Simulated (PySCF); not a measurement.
Gas-phase reaction: C2F6 + C2H2 (acetylene) = 3 CF2 + CH2

Energies from PySCF, thermal terms from the rigid-rotor harmonic-oscillator model, ideal gas at 1 bar. † marks an energy on the PBE0/def2-TZVP geometry and frequencies; other levels use their own. Open shells (unrestricted): CH2 (multiplicity 3); the rest are closed-shell singlets. B3LYP is the form with VWN-RPA correlation.

PBE0/def2-SVP† gives ΔH°(298 K) = 973 kJ.

**Question.** What do ωB97M-V/def2-TZVP†, B3LYP/def2-TZVP†, PBE0/def2-TZVP give?

**Answer.** ωB97M-V/def2-TZVP†: 901 kJ; B3LYP/def2-TZVP†: 882 kJ; PBE0/def2-TZVP: 925 kJ. For scale, ΔH°(298 K) is 973 kJ at this level, 901 kJ at ωB97M-V/def2-TZVP†, and runs from 724 to 1217 kJ over the 19 levels computed.
